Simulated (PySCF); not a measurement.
Gas-phase reaction: TaCl5 + 2 O3 + 3 F = TaOF3 + 5 ClO

Energies from PySCF (xtb for GFN2), thermal terms from the rigid-rotor harmonic-oscillator model, ideal gas at 1 bar. † marks an energy on the PBE0/def2-TZVP geometry and frequencies; other levels use their own. Open shells (unrestricted): F (multiplicity 2), ClO (multiplicity 2); the rest are closed-shell singlets. GFN2 has no spin-polarisation term. Spin-orbit splitting is ignored; it lowers the true energy and changes the entropy of F, ClO. B3LYP is the form with VWN-RPA correlation. Ta: scalar-relativistic def2 core potential, no spin-orbit coupling. TaOF3: computed as isolated molecules; such fragments, hydroxides, amides, oligomers or adducts are transient or little studied in the gas. Strong static correlation: O3.

| level | ΔH°(298 K), kJ |
|---|---|
| B3LYP/def2-TZVP† | -713 |
| BLYP/def2-TZVP† | -724 |
| GFN2-xTB | … |
| M06-2X/def2-TZVP† | -677 |
| PBE/def2-SVP | … |
| PBE/def2-TZVP† | -659 |
| PBE0/def2-QZVP† | … |
| PBE0/def2-TZVP | -648 |
| LDA/def2-TZVP† | -692 |
| ωB97M-V/def2-TZVP† | … |
| ωB97X-V/def2-TZVP† | -679 |

Task: Some entries are withheld; supply them.

Result: 
- GFN2-xTB, ΔH°(298 K), kJ: -146
- PBE/def2-SVP, ΔH°(298 K), kJ: -524
- PBE0/def2-QZVP†, ΔH°(298 K), kJ: -675
- ωB97M-V/def2-TZVP†, ΔH°(298 K), kJ: -668
